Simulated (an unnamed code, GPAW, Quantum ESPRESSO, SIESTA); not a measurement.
# PbO (P1, 8 atoms in the cell) computed with different codes at matched settings

Self-consistent single point.

```xyz
8
Lattice="5.7908 0.0000 0.0000 0.0000 5.9551 0.0000 0.0000 0.0000 5.4517" Properties=species:S:1:pos:R:3 pbc="T T T"
Pb     2.8224     1.5926     4.1273
Pb     3.0068     4.2719     1.4055
Pb     0.1067     1.6297     1.3274
Pb     5.6133     4.3464     4.0356
O      0.6663     2.2370     4.7828
O      5.1484     3.6711     1.9462
O      2.2370     2.3551     2.0232
O      3.5622     3.7166     4.7654
```

All programs got the same cell, k-point mesh and kind of occupations (in the unnamed code's words: kpoints.mp_grid.grid = 3 3 3; scf.occupations.method = fermi_dirac; scf.occupations.width = 0.01 eV); potentials, basis and cutoffs are each program's usual ones.

```json
[
 {"code": "unnamed code", "model": "PBEsol, PAW files made with PBE", "pressure (GPa)": "-4.34", "largest force (eV/Å)": "1.597", "gap on the mesh (eV)": "2.214", "cutoff": "default"},
 {"code": "Quantum ESPRESSO", "model": "PBEsol, GBRV 1.5 ultrasoft (PBESOL) pseudopotentials", "pressure (GPa)": "-4.37", "largest force (eV/Å)": "1.629", "gap on the mesh (eV)": "2.221", "cutoff": "40 Ry"},
 {"code": "SIESTA", "model": "GGA PBEsol, numerical atomic orbitals DZP, PseudoDojo PBEsol standard norm-conserving potentials (rewritten from UPF to PSML)", "pressure (GPa)": "-3.38", "largest force (eV/Å)": "1.369", "gap on the mesh (eV)": "2.149", "cutoff": "grid 300 Ry"},
 {"code": "GPAW", "model": "PBEsol, GPAW PAW datasets PBEsol (made by gpaw-setup)", "pressure (GPa)": "–", "largest force (eV/Å)": "1.674", "gap on the mesh (eV)": "2.203", "cutoff": "950 eV"}
]
```

Size of the force on each atom (eV/Å): Sizes of forces hide their directions.

```
code                Pb1    Pb2    Pb3    Pb4     O5     O6     O7     O8
----------------  -----  -----  -----  -----  -----  -----  -----  -----
unnamed           1.597  0.508  0.929  1.022  0.856  0.335  1.072  0.677
Quantum ESPRESSO  1.629  0.509  0.952  1.047  0.841  0.349  1.057  0.675
SIESTA            1.303  0.760  0.888  0.867  1.115  0.223  1.369  0.723
GPAW              1.674  0.526  0.983  1.077  0.829  0.378  1.033  0.681
```

A dash marks a value that a program does not give, or that is left out as unsure.

Gaps are read on the mesh. Another mesh or the band path gives a smaller gap, so these values are not converged in the mesh.

The spread over the programs that give each value: pressure within 0.99 GPa; largest force within 0.305 eV/Å; gap on the mesh within 0.072 eV.

The starting cell comes from a database of computed structures (which also holds hypothetical and non-ambient phases and stackings), without a prior relaxation at this level. Its atoms were displaced at random from the sites of space group no. 29. On the unnamed code's run: Spin-orbit coupling is off. In the base run, with a pressure of about -4 GPa the cell is away from its equilibrium volume at this level. In the base run, forces exceed 1 eV/Å. Another mesh or the band path of this cell gives a smaller gap, so this value is not converged in the mesh.

Why do the programs differ, and what cannot be compared?

Differences of this kind can come from the potentials, where these differ, and from what each basis and cutoff leave unconverged. The zero of total energies and Fermi levels follows the potentials and each program's conventions, so they are not compared here. SIESTA uses small atom-centred bases, whose incompleteness enters pressures, forces and empty levels differently from a plane-wave cutoff. The unnamed code's pressure is given at a fixed set of plane waves, as the other plane-wave codes print theirs; with its correction for the finite basis it is -4.16 GPa. The pressure of GPAW is left out: its cutoff lies under the one at which its stress was checked. In the force vectors, SIESTA (by 0.533) lies more than 0.08 eV/Å from the median of the plane-wave programs.

Left out of this page: ABINIT and FLEUR (stopped by limits of time or memory); CP2K (unsound by tests on forces, stress, charge or solver warnings).

The unnamed code is a quantum-chemistry and plane-wave program.

Keys are those of the unnamed code.
